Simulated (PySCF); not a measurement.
Gas-phase reaction: 2 CrO₃ + 2 Cl₂ → 2 CrO₂Cl₂ + O₂

Computed with PySCF and rigid-rotor harmonic-oscillator thermochemistry at 1 bar. † marks an energy on the PBE0/def2-TZVP geometry and frequencies; other levels use their own. MP2 freezes the core. Open shells (unrestricted): O₂ (multiplicity 3); the rest are closed-shell singlets. MP2 isn't extrapolated to the basis-set limit. Strong static correlation: CrO₃.

BLYP/def2-TZVP† gives ΔH°(298 K) = -428 kJ.

**Question.** What do MP2/def2-SVP†, LDA/def2-TZVP†, PBE0/def2-TZVP give?

**Answer.** MP2/def2-SVP†: -669 kJ; LDA/def2-TZVP†: -492 kJ; PBE0/def2-TZVP: -482 kJ. For scale, ΔH°(298 K) is -428 kJ at this level, -456 kJ at ωB97M-V/def2-TZVP†, and runs from -669 to -428 kJ over the 20 levels computed.
